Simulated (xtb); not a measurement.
C$_{2}$H$_{10}$Ge$_{2}$Si$_{2}$, singlet, from a rough starting geometry; GFN2-xTB (xtb).

Here is a job for xtb.
```
$ xtb mol.xyz --gfn 2 --opt vtight --json

# file mol.xyz
16

C      4.32521170     1.42338823     0.04669507
C      3.22699700     0.90506124     0.41666591
Si     1.71874182     0.12471323     0.97594048
Si     0.30160712    -0.04007669    -0.75631517
Ge    -1.40172378    -1.28591370    -0.17247680
Ge    -3.48351194    -0.04770297    -0.21077624
H      5.18462032     1.89156245    -0.29318606
H      1.99950648    -1.21038595     1.58169312
H      1.09331234     0.99611591     1.94566818
H      1.17836864    -0.56695806    -1.91675992
H     -0.09824640     1.36386023    -1.09365526
H     -1.48352796    -2.51201215    -1.20191719
H     -1.20819516    -1.85732485     1.26906179
H     -4.48215344    -0.72109253    -1.13482595
H     -2.98258225     1.40879497    -0.57955850
H     -3.98954587     0.03849886     1.31038194
```

The log (banner, timings and long lists left out):

```
   ID    Z sym.   atoms
    1    6 C      1, 2
    2   14 Si     3, 4
    3   32 Ge     5, 6
    4    1 H      7-16

           -------------------------------------------------
          |                Calculation Setup                |
           -------------------------------------------------

           -------------------------------------------------
          |                 G F N 2 - x T B                 |
           -------------------------------------------------

          ...................................................
          :                      SETUP                      :
          :.................................................:
          :  # basis functions                  58          :
          :  # atomic orbitals                  54          :
          :  # shells                           26          :
          :  # electrons                        34          :
          :  max. iterations                   250          :
          :  Hamiltonian                  GFN2-xTB          :
          :  restarted?                      false          :
          :  GBSA solvation                  false          :
          :  PC potential                    false          :
          :  electronic temp.          300.0000000     K    :
          :  accuracy                    1.0000000          :
          :  -> integral cutoff          0.2500000E+02      :
          :  -> integral neglect         0.1000000E-07      :
          :  -> SCF convergence          0.1000000E-05 Eh   :
          :  -> wf. convergence          0.1000000E-03 e    :
          :  Broyden damping             0.4000000          :
          :  net charge                          0          :
          :  unpaired electrons                  0          :
          ...................................................

 iter      E             dE          RMSdq      gap      omega  full diag
   1    -16.6150673 -0.166151E+02  0.781E+00    3.36       0.0  T
   2    -16.6805450 -0.654777E-01  0.660E+00    3.50       1.0  T
   3    -16.7378453 -0.573004E-01  0.410E+00    3.61       1.0  T
   4    -16.7407113 -0.286600E-02  0.300E+00    3.33       1.0  T
   5    -16.7598698 -0.191585E-01  0.749E-01    3.28       1.0  T
   6    -16.7613595 -0.148973E-02  0.575E-01    3.37       1.0  T
   7    -16.7617850 -0.425447E-03  0.410E-01    3.36       1.0  T
   8    -16.7612476  0.537406E-03  0.284E-01    3.36       1.0  T
[...]
 * total energy  :   -16.6004120 Eh     change       -0.1939708E-06 Eh
 * total energy  :   -16.6004123 Eh     change       -0.2423935E-06 Eh
 * total energy  :   -16.6004135 Eh     change       -0.1221163E-05 Eh
 * total energy  :   -16.6004148 Eh     change       -0.1324375E-05 Eh
 * total energy  :   -16.6004162 Eh     change       -0.1416176E-05 Eh
 * total energy  :   -16.6004178 Eh     change       -0.1564220E-05 Eh
 * total energy  :   -16.6004195 Eh     change       -0.1663745E-05 Eh
 * total energy  :   -16.6004209 Eh     change       -0.1475989E-05 Eh
 * total energy  :   -16.6004224 Eh     change       -0.1468960E-05 Eh
 * total energy  :   -16.6004229 Eh     change       -0.4396572E-06 Eh
 * total energy  :   -16.6004231 Eh     change       -0.2503636E-06 Eh
 * total energy  :   -16.6004232 Eh     change       -0.8984005E-07 Eh
   *** GEOMETRY OPTIMIZATION CONVERGED AFTER 161 ITERATIONS ***
         :: total energy             -16.600423198657 Eh    ::
[...]
 Mol. C8AA /au·bohr⁸  :     309223.761558
 Mol. α(0) /au        :        137.676759

Wiberg/Mayer (AO) data.
largest (>0.10) Wiberg bond orders for each atom

 ---------------------------------------------------------------------------
     #   Z sym  total        # sym  WBO       # sym  WBO       # sym  WBO
 ---------------------------------------------------------------------------
     1   6 C    3.972 --     2 C    2.911     7 H    0.967
     2   6 C    3.940 --     1 C    2.911     3 Si   0.942
     3  14 Si   3.704 --     2 C    0.942     8 H    0.880     9 H    0.877
                             4 Si   0.813
     4  14 Si   3.585 --    10 H    0.877    11 H    0.877     3 Si   0.813
                             5 Ge   0.742
     5  32 Ge   3.503 --    13 H    0.865    12 H    0.860     4 Si   0.742
                             6 Ge   0.720
     6  32 Ge   3.479 --    15 H    0.864    16 H    0.863    14 H    0.859
                             5 Ge   0.720
     7   1 H    0.993 --     1 C    0.967
     8   1 H    0.990 --     3 Si   0.880
     9   1 H    0.990 --     3 Si   0.877
    10   1 H    0.986 --     4 Si   0.877
    11   1 H    0.988 --     4 Si   0.877
    12   1 H    0.995 --     5 Ge   0.860
    13   1 H    0.994 --     5 Ge   0.865
    14   1 H    0.981 --     6 Ge   0.859
    15   1 H    0.996 --     6 Ge   0.864
    16   1 H    0.996 --     6 Ge   0.863
 ---------------------------------------------------------------------------

Topologies differ in total number of bonds
Writing topology from bond orders to xtbtopo.mol

molecular dipole:
                 x           y           z       tot (Debye)
 q only:        0.992       0.085      -0.019
   full:        0.721      -0.034      -0.159       1.879
molecular quadrupole (traceless):
                xx          xy          yy          xz          yz          zz
 q only:       -2.567      -0.617       0.557      -0.444      -1.169       2.011
  q+dip:       -0.054       2.769      -0.643      -0.901      -2.856       0.696
   full:       -1.077       1.145      -0.025      -0.729      -2.347       1.102

optimized geometry written to: xtbopt.xyz

           -------------------------------------------------
          | TOTAL ENERGY              -16.600423198657 Eh   |
          | GRADIENT NORM               0.000112154993 Eh/α |
          | HOMO-LUMO GAP               3.862851825048 eV   |
           -------------------------------------------------

normal termination of xtb
```
